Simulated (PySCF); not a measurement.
Gas-phase reaction: N2 + 2 C3H6 (propylene) ⇌ 2 HCN + C4H10 (n-butane)

Computed with PySCF and rigid-rotor harmonic-oscillator thermochemistry at 1 bar. 'Table' is the NASA 1993 thermochemical table (part measured, part estimated). S°(298 K) at PBE0/def2-TZVP differs from the NASA 1993 table for C4H10 (n-butane) (-9 J/mol/K); whether the harmonic model or the table's entry is off was not settled. † marks an energy on the PBE0/def2-TZVP geometry and frequencies; other levels use their own. CCSD(T) freezes the core. 6-31G* has spherical d functions here. All species are closed-shell singlets. CCSD(T) isn't extrapolated to the basis-set limit. The harmonic model lacks anharmonicity and excited electronic states, which grow with temperature; levels with a mode under 35 cm⁻¹ are left out. Internal rotation in C3H6 (propylene), C4H10 (n-butane) is treated as a harmonic vibration of one conformer, which makes the entropy rough.

ΔH° and ΔS° at 298 K: table 105 kJ, -11 J/K; CCSD(T)/def2-SVP† 89 kJ, -18 J/K; HF/6-31G* 101 kJ, -20 J/K; PBE/def2-TZVP† 106 kJ, -18 J/K.

Task: With the heat capacities included, give log10 K at 500, 1200, 1400, 1600, 1800 K for each.

Result: 
| T (K) | table | CCSD(T)/def2-SVP† | HF/6-31G* | PBE/def2-TZVP† |
|---|---|---|---|---|
| 500 | -11.5 | -10.2 | -11.5 | -11.9 |
| 1200 | -4.8 | -4.6 | -5.2 | -5.3 |
| 1400 | -4.1 | -4.0 | -4.6 | -4.6 |
| 1600 | -3.5 | -3.6 | -4.1 | -4.1 |
| 1800 | -3.1 | -3.2 | -3.7 | -3.7 |
Ten kJ in ΔG° is worth 1.04 decades in K at 500 K and 0.29 at 1800 K. Holding ΔH° and ΔS° at their 298 K values would give -3.6 (table), -3.5 (CCSD(T)/def2-SVP†), -4.0 (HF/6-31G*) at 1800 K.
